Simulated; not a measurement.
This concerns the energy of the reaction between neutral defects in TiO2 (rutile, P4₂/mnm). Reaction: cell B + cell C → cell A + 32 TiO2 (rutile). The sign is products less reactants.

Cell A: a supercell of 96 sites of TiO2 (rutile, P4₂/mnm) with In on a Ti site (6 O at 2.11–2.15 Å); Nb on a Ti site (6 O at 1.96–2.03 Å); the closest two of these centres are 3.0 Å apart; spin state with PBE: run without spin, k-point mesh 3×3×2.
```
CELL_PARAMETERS angstrom
      9.28664     0.00000     0.00000
      0.00000     9.28664     0.00000
      0.00000     0.00000    11.85543
ATOMIC_POSITIONS crystal
  Ti 0.24917 0.24917 0.99903
  Ti 0.00000 0.00000 0.12260
  O  0.33911 0.33911 0.12527
  O  0.14972 0.14972 0.12511
  O  0.09689 0.40220 0.99981
  O  0.40220 0.09689 0.99981
  Ti 0.24541 0.24541 0.24870
  Ti 0.00000 0.00000 0.37348
  O  0.34582 0.34582 0.37514
  O  0.15100 0.15100 0.37656
  O  0.09660 0.40176 0.25014
  O  0.40176 0.09660 0.25014
  Ti 0.24798 0.24798 0.50175
  Ti 0.00000 0.00000 0.62670
  O  0.34710 0.34710 0.62474
  O  0.15223 0.15223 0.62505
  O  0.09851 0.40306 0.50021
  O  0.40306 0.09851 0.50021
  Ti 0.25049 0.25049 0.75039
  Ti 0.00000 0.00000 0.87705
  O  0.34640 0.34640 0.87514
  O  0.15158 0.15158 0.87338
  O  0.09881 0.40347 0.74959
  O  0.40347 0.09881 0.74959
  Ti 0.25217 0.74783 0.99902
  Ti 0.00000 0.50000 0.12485
  O  0.34788 0.84642 0.12478
  O  0.15358 0.65212 0.12478
  O  0.09656 0.90344 0.99928
  O  0.39602 0.60398 0.98548
  Ti 0.24715 0.75285 0.25034
  Ti 0.00000 0.50000 0.37530
  O  0.34527 0.85050 0.37668
  O  0.14950 0.65473 0.37668
  O  0.09683 0.90317 0.25071
  O  0.39514 0.60486 0.26192
  Ti 0.24439 0.75561 0.50048
  Ti 0.00000 0.50000 0.62493
  O  0.34624 0.84915 0.62508
  O  0.15085 0.65376 0.62508
  O  0.09685 0.90315 0.50084
  O  0.40110 0.59890 0.50367
  Ti 0.24662 0.75338 0.74992
  Ti 0.00000 0.50000 0.87444
  O  0.34499 0.85097 0.87296
  O  0.14903 0.65501 0.87296
  O  0.09698 0.90302 0.74883
  O  0.40214 0.59786 0.74832
  Ti 0.74783 0.25217 0.99902
  Ti 0.50000 0.00000 0.12485
  O  0.84642 0.34788 0.12478
  O  0.65212 0.15358 0.12478
  O  0.60398 0.39602 0.98548
  O  0.90344 0.09656 0.99928
  Ti 0.75285 0.24715 0.25034
  Ti 0.50000 0.00000 0.37530
  O  0.85050 0.34527 0.37668
  O  0.65473 0.14950 0.37668
  O  0.60486 0.39514 0.26192
  O  0.90317 0.09683 0.25071
  Ti 0.75561 0.24439 0.50048
  Ti 0.50000 0.00000 0.62493
  O  0.84915 0.34624 0.62508
  O  0.65376 0.15085 0.62508
  O  0.59890 0.40110 0.50367
  O  0.90315 0.09685 0.50084
  Ti 0.75338 0.24662 0.74992
  Ti 0.50000 0.00000 0.87444
  O  0.85097 0.34499 0.87296
  O  0.65501 0.14903 0.87296
  O  0.59786 0.40214 0.74832
  O  0.90302 0.09698 0.74883
  Ti 0.75083 0.75083 0.99903
  In 0.50000 0.50000 0.12314
  O  0.85028 0.85028 0.12511
  O  0.66089 0.66089 0.12527
  O  0.59780 0.90311 0.99981
  O  0.90311 0.59780 0.99981
  Ti 0.75459 0.75459 0.24870
  Nb 0.50000 0.50000 0.37988
  O  0.84900 0.84900 0.37656
  O  0.65418 0.65418 0.37514
  O  0.59824 0.90340 0.25014
  O  0.90340 0.59824 0.25014
  Ti 0.75202 0.75202 0.50175
  Ti 0.50000 0.50000 0.63077
  O  0.84777 0.84777 0.62505
  O  0.65290 0.65290 0.62474
  O  0.59694 0.90149 0.50021
  O  0.90149 0.59694 0.50021
  Ti 0.74951 0.74951 0.75039
  Ti 0.50000 0.50000 0.87219
  O  0.84842 0.84842 0.87338
  O  0.65360 0.65360 0.87514
  O  0.59653 0.90119 0.74959
  O  0.90119 0.59653 0.74959
```

Cell B: a supercell of 96 sites of TiO2 (rutile, P4₂/mnm) with In on a Ti site (6 O at 2.11–2.14 Å); partly filled levels (a metallic host or states in the gap) with PBE; an odd number of electrons; spin state with PBE: no moments, k-point mesh 3×3×2.
```xyz
96
Lattice="9.2866 0.0000 0.0000 0.0000 9.2866 0.0000 0.0000 0.0000 11.8554" Properties=species:S:1:pos:R:3 pbc="T T T"
Ti     2.4240     2.3131    -0.0216
Ti     0.0060     0.0965     1.4998
O      3.2205     3.2133     1.4833
O      1.4092     1.4098     1.4676
O      0.9193     3.7450    -0.0081
O      3.7488     0.9131    -0.0013
Ti     2.3890     2.2859     2.9367
Ti     0.0131     9.2385     4.4304
O      3.1462     3.1414     4.4550
O      1.3853     1.3891     4.4428
O      0.9043     3.7401     2.9686
O      3.7415     0.8975     2.9599
Ti     2.1894     2.3137     5.8913
Ti    -0.0385    -0.0501     7.3651
O      3.2093     3.2100     7.4148
O      1.3977     1.4019     7.4331
O      0.8875     3.7293     5.9305
O      3.7250     0.8930     5.9270
Ti     2.2474     2.3318     8.8802
Ti    -0.0182     0.0431    10.3642
O      3.2227     3.2220    10.3711
O      1.4108     1.4135    10.3785
O      0.9066     3.7396     8.8958
O      3.7341     0.9097     8.9024
Ti     2.2346     7.0225     0.0099
Ti     9.3881     4.6030     1.4837
O      3.2084     7.8980     1.4557
O      1.3928     6.0726     1.4624
O      0.8993     8.3809    -0.0131
O      3.7336     5.5538    -0.0242
Ti     2.4083     7.0197     2.9419
Ti     0.0674     4.7334     4.4465
O      3.2415     7.8587     4.4488
O      1.4299     6.0524     4.4500
O      0.9029     8.3859     2.9536
O      3.6816     5.6055     2.8083
Ti     2.3960     6.9366     5.9508
Ti     9.1705     4.6540     7.4148
O      3.1994     7.8999     7.4372
O      1.3814     6.0751     7.4260
O      0.8972     8.3834     5.9367
O      3.6852     5.6033     6.0893
Ti     2.2122     6.9420     8.8811
Ti    -0.0286     4.5973    10.3716
O      3.2168     7.8796    10.3756
O      1.3958     6.0593    10.3771
O      0.8938     8.3744     8.9078
O      3.7247     5.5471     8.9171
Ti     6.9329     2.3572    -0.0280
Ti     4.7666     9.2836     1.4767
O      7.9124     3.2108     1.4538
O      6.0861     1.3831     1.4611
O      5.5577     3.7312    -0.0229
O      8.3805     0.9068    -0.0105
Ti     6.9977     2.4186     2.9438
Ti     4.6917     0.0508     4.4493
O      7.8532     3.2372     4.4512
O      6.0504     1.4290     4.4458
O      5.6138     3.6778     2.7929
O      8.3881     0.9058     2.9582
Ti     6.9828     2.3384     5.9121
Ti     4.5458     9.3359     7.4140
O      7.8946     3.2092     7.4330
O      6.0629     1.3800     7.4330
O      5.6121     3.6683     6.0969
O      8.3782     0.8996     5.9434
Ti     6.9146     2.2361     8.8880
Ti     4.5820    -0.0845    10.3794
O      7.8821     3.2218    10.3760
O      6.0656     1.4061    10.3775
O      5.5485     3.7248     8.9210
O      8.3719     0.9051     8.9014
Ti     7.0727     6.9521     0.0143
Ti     4.6886     4.7365     1.4235
O      7.8813     7.8826     1.4656
O      6.0729     6.0737     1.4782
O      5.5428     8.3718    -0.0072
O      8.3783     5.5456    -0.0033
Ti     7.0543     6.9699     2.9889
In     4.6490     4.6255     4.4467
O      7.8932     7.8944     4.4457
O      6.1345     6.1325     4.4424
O      5.5585     8.3896     2.9672
O      8.3968     5.5577     2.9611
Ti     6.8788     6.9857     5.9660
Ti     4.5953     4.5332     7.4724
O      7.8700     7.8776     7.4278
O      6.0644     6.0710     7.4117
O      5.5440     8.3891     5.9317
O      8.3850     5.5528     5.9291
Ti     6.8917     6.9887     8.9106
Ti     4.6218     4.7047    10.3644
O      7.8671     7.8744    10.3692
O      6.0579     6.0613    10.3777
O      5.5314     8.3666     8.8974
O      8.3652     5.5363     8.9002
```

Cell C: a supercell of 96 sites of TiO2 (rutile, P4₂/mnm) with Nb on a Ti site (6 O at 1.95–2.07 Å); partly filled levels (a metallic host or states in the gap) with PBE; an odd number of electrons; spin state with PBE: no moments, k-point mesh 3×3×2.
```yaml
crystal:
  lattice:
    - [9.28664, 0.00000, 0.00000]
    - [0.00000, 9.28664, 0.00000]
    - [0.00000, 0.00000, 11.85543]
  atoms:
    - { symbol: Ti, position: [0.26010, 0.24525, 0.99936] }
    - { symbol: Ti, position: [0.99655, 0.99794, 0.12300] }
    - { symbol: O, position: [0.34731, 0.34746, 0.12518] }
    - { symbol: O, position: [0.15194, 0.15161, 0.12436] }
    - { symbol: O, position: [0.09750, 0.40242, 0.99983] }
    - { symbol: O, position: [0.40269, 0.09761, 0.99996] }
    - { symbol: Ti, position: [0.24305, 0.24015, 0.24881] }
    - { symbol: Ti, position: [0.99628, 0.99009, 0.37494] }
    - { symbol: O, position: [0.34645, 0.34648, 0.37502] }
    - { symbol: O, position: [0.15169, 0.15195, 0.37502] }
    - { symbol: O, position: [0.09768, 0.40212, 0.25020] }
    - { symbol: O, position: [0.40194, 0.09778, 0.24988] }
    - { symbol: Ti, position: [0.23667, 0.25261, 0.50206] }
    - { symbol: Ti, position: [0.00191, 0.00029, 0.62647] }
    - { symbol: O, position: [0.34661, 0.34829, 0.62452] }
    - { symbol: O, position: [0.15148, 0.15267, 0.62552] }
    - { symbol: O, position: [0.09693, 0.40261, 0.49977] }
    - { symbol: O, position: [0.40202, 0.09811, 0.49989] }
    - { symbol: Ti, position: [0.25392, 0.25815, 0.74999] }
    - { symbol: Ti, position: [0.00349, 0.00938, 0.87481] }
    - { symbol: O, position: [0.34784, 0.34802, 0.87511] }
    - { symbol: O, position: [0.15248, 0.15297, 0.87509] }
    - { symbol: O, position: [0.09745, 0.40283, 0.75002] }
    - { symbol: O, position: [0.40220, 0.09823, 0.75015] }
    - { symbol: Ti, position: [0.24218, 0.74895, 0.99966] }
    - { symbol: Ti, position: [0.00718, 0.49488, 0.12519] }
    - { symbol: O, position: [0.34740, 0.84792, 0.12467] }
    - { symbol: O, position: [0.15225, 0.65249, 0.12489] }
    - { symbol: O, position: [0.09695, 0.90239, 0.99998] }
    - { symbol: O, position: [0.40175, 0.59802, 0.99956] }
    - { symbol: Ti, position: [0.25291, 0.75708, 0.24967] }
    - { symbol: Ti, position: [0.00270, 0.51134, 0.37493] }
    - { symbol: O, position: [0.34704, 0.84772, 0.37498] }
    - { symbol: O, position: [0.15246, 0.65306, 0.37504] }
    - { symbol: O, position: [0.09766, 0.90221, 0.24968] }
    - { symbol: O, position: [0.40163, 0.59871, 0.24907] }
    - { symbol: Ti, position: [0.25398, 0.75570, 0.50006] }
    - { symbol: Ti, position: [0.99407, 0.50670, 0.62548] }
    - { symbol: O, position: [0.34695, 0.84849, 0.62524] }
    - { symbol: O, position: [0.15166, 0.65306, 0.62505] }
    - { symbol: O, position: [0.09773, 0.90246, 0.50041] }
    - { symbol: O, position: [0.40164, 0.59905, 0.50072] }
    - { symbol: Ti, position: [0.24260, 0.74733, 0.75014] }
    - { symbol: Ti, position: [0.99555, 0.48835, 0.87489] }
    - { symbol: O, position: [0.34685, 0.84752, 0.87504] }
    - { symbol: O, position: [0.15205, 0.65296, 0.87499] }
    - { symbol: O, position: [0.09714, 0.90264, 0.75002] }
    - { symbol: O, position: [0.40188, 0.59827, 0.75034] }
    - { symbol: Ti, position: [0.74314, 0.24724, 0.00045] }
    - { symbol: Ti, position: [0.50515, 0.99445, 0.12547] }
    - { symbol: O, position: [0.84826, 0.34682, 0.12452] }
    - { symbol: O, position: [0.65292, 0.15211, 0.12508] }
    - { symbol: O, position: [0.59713, 0.40249, 0.99968] }
    - { symbol: O, position: [0.90177, 0.09742, 0.00009] }
    - { symbol: Ti, position: [0.76099, 0.24984, 0.24907] }
    - { symbol: Ti, position: [0.50457, 0.01202, 0.37489] }
    - { symbol: O, position: [0.84762, 0.34750, 0.37494] }
    - { symbol: O, position: [0.65241, 0.15363, 0.37503] }
    - { symbol: O, position: [0.59882, 0.40172, 0.24833] }
    - { symbol: O, position: [0.90275, 0.09729, 0.25008] }
    - { symbol: Ti, position: [0.76134, 0.24901, 0.50081] }
    - { symbol: Ti, position: [0.49227, 0.00612, 0.62536] }
    - { symbol: O, position: [0.84774, 0.34739, 0.62539] }
    - { symbol: O, position: [0.65250, 0.15264, 0.62480] }
    - { symbol: O, position: [0.59895, 0.40204, 0.50173] }
    - { symbol: O, position: [0.90291, 0.09753, 0.49984] }
    - { symbol: Ti, position: [0.74386, 0.24543, 0.74938] }
    - { symbol: Ti, position: [0.49725, 0.98903, 0.87504] }
    - { symbol: O, position: [0.84712, 0.34704, 0.87506] }
    - { symbol: O, position: [0.65212, 0.15247, 0.87501] }
    - { symbol: O, position: [0.59728, 0.40275, 0.75021] }
    - { symbol: O, position: [0.90189, 0.09773, 0.74994] }
    - { symbol: Ti, position: [0.75891, 0.74389, 0.99938] }
    - { symbol: Ti, position: [0.49358, 0.49892, 0.12057] }
    - { symbol: O, position: [0.84775, 0.84734, 0.12521] }
    - { symbol: O, position: [0.65242, 0.65245, 0.12519] }
    - { symbol: O, position: [0.59712, 0.90224, 0.00002] }
    - { symbol: O, position: [0.90234, 0.59711, 0.00002] }
    - { symbol: Ti, position: [0.74795, 0.74490, 0.24746] }
    - { symbol: Nb, position: [0.49899, 0.49098, 0.37498] }
    - { symbol: O, position: [0.84784, 0.84784, 0.37518] }
    - { symbol: O, position: [0.65270, 0.65315, 0.37504] }
    - { symbol: O, position: [0.59783, 0.90291, 0.25024] }
    - { symbol: O, position: [0.90236, 0.59780, 0.24987] }
    - { symbol: Ti, position: [0.74134, 0.75744, 0.50148] }
    - { symbol: Ti, position: [0.50133, 0.50408, 0.62959] }
    - { symbol: O, position: [0.84735, 0.84840, 0.62480] }
    - { symbol: O, position: [0.65158, 0.65336, 0.62459] }
    - { symbol: O, position: [0.59744, 0.90346, 0.49973] }
    - { symbol: O, position: [0.90229, 0.59806, 0.49997] }
    - { symbol: Ti, position: [0.75273, 0.75700, 0.75095] }
    - { symbol: Ti, position: [0.50447, 0.50642, 0.87504] }
    - { symbol: O, position: [0.84726, 0.84748, 0.87507] }
    - { symbol: O, position: [0.65244, 0.65264, 0.87488] }
    - { symbol: O, position: [0.59719, 0.90260, 0.74985] }
    - { symbol: O, position: [0.90173, 0.59771, 0.75002] }
```

Reference: TiO2 (rutile, P4₂/mnm), 96 atoms in the cell, the relaxed perfect crystal repeated, atoms not moved again; spin state with PBE: run without spin, k-point mesh 3×3×2 on the run's own vectors.

Computed with an electronic-structure code (plane waves, PAW), the program's default PAW set, cutoff 500 eV. The structures are at rest with PBE, within the held lattices; other levels are single points on them. Neutral cells; Fermi-Dirac smearing of at most 0.05 eV in the solids, energies taken to zero width. The lattices are those relaxed with PBE, so at other levels the solids can be strained. Larger cells are relaxed from a start prepared with the learned potential CHGNet, on a coarser mesh till forces fall under 0.03 eV/Å, which some starts already meet. A dispersion term (D3(BJ), or D4 for r2SCAN) was computed beside these levels and is taken off wherever the name lacks it. The PAW files were made for PBE and serve at the other functionals too. Space groups of crystals are read within 0.01 Å. Static lattices, no vibrational contributions. No structure search was made; lower ones may exist. Spin-orbit coupling is left out. No Hubbard U is applied. No correction for cell size. Cell A has symmetry Cmm2 within 0.02 Å and got no random move, so less symmetric positions, which may lie lower, weren't tried.

Problem. What value does r2SCAN give?

Solution. -2.24 eV, for cell B + cell C → cell A + 32 TiO2 (rutile).

The program is a first-principles code.
